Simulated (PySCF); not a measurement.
Gas-phase reaction: SiH2 + C4H8 (isobutene) → ethylsilane + C2H2 (acetylene)

Computed with PySCF and rigid-rotor harmonic-oscillator thermochemistry at 1 bar. † marks an energy on the PBE0/def2-TZVP geometry and frequencies; other levels use their own. MP2 and CCSD(T) freeze the core. All species are closed-shell singlets. MP2 isn't extrapolated to the basis-set limit; its ΔH°(298 K) is -57.8 kJ in def2-SVP and -74.1 kJ in def2-TZVPP. CCSD(T) isn't extrapolated to the basis-set limit. The harmonic model lacks anharmonicity and excited electronic states, which grow with temperature; levels with a mode under 35 cm⁻¹ are left out. Internal rotation in C4H8 (isobutene), ethylsilane is treated as a harmonic vibration of one conformer, which makes the entropy rough.

| level | ΔE electronic, kJ | ΔH°(298 K), kJ | ΔS°(298 K), J/K | ΔG°(2000 K), kJ |
|---|---|---|---|---|
| CCSD(T)/def2-SVP† | -28 | -35 | 1 | -58 |
| MP2/def2-TZVPP† | -67 | -74 | 1 | -97 |
| PBE/def2-SVP | -23 | -28 | 1 | -49 |
| PBE/def2-TZVP† | -36 | -43 | 1 | -66 |
| LDA/def2-TZVP† | -25 | -31 | 1 | -55 |
ΔH° is lowest at MP2/def2-TZVPP† and highest at PBE/def2-SVP. No reference value is set beside these.
